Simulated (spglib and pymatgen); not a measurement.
```cif
data_Eu8Lu4O24Ta4
_chemical_formula_sum 'Eu8 Lu4 Ta4 O24'
_space_group_name_H-M_alt 'Fm-3m'
_space_group_IT_number 225
_space_group_name_Hall '-F 4 2 3'
_cell_length_a 8.29696
_cell_length_b 8.29696
_cell_length_c 8.29696
_cell_angle_alpha 90.000
_cell_angle_beta 90.000
_cell_angle_gamma 90.000
loop_
_atom_site_label
_atom_site_type_symbol
_atom_site_symmetry_multiplicity
_atom_site_Wyckoff_symbol
_atom_site_fract_x
_atom_site_fract_y
_atom_site_fract_z
_atom_site_occupancy
Eu1 Eu 8 c 0.25000 0.25000 0.25000 1
Lu1 Lu 4 b 0.50000 0.50000 0.50000 1
Ta1 Ta 4 a 0.00000 0.00000 0.00000 1
O1 O 24 e 0.00000 0.00000 0.24045 1
```

**Question.** Which lines does a powder of this crystal give with Mo Kα radiation (λ = 0.71073 Å)?

**Answer.** Simulated powder pattern, Mo Kα, λ = 0.71073 Å (kinematic, ideal powder, no thermal factors, no anomalous dispersion; the 30 strongest lines at most, above 1 %, up to 2θ = 45°):

```
2θ (°)  I/Imax (%)          hkl
------  ----------  -----------
9.83           2.2        (200)
13.92          100        (220)
19.73           30        (400)
22.09          1.1        (420)
24.22           48        (422)
28.04           21        (440)
31.43           22        (620)
34.52          7.1        (444)
37.39           26        (642)
40.08          3.2        (800)
42.62           12  (822)+(660)
```

Coordinates from mp-1205856 of the Materials Project (computed, not measured). Worked out with spglib and pymatgen to 0.01 Å.
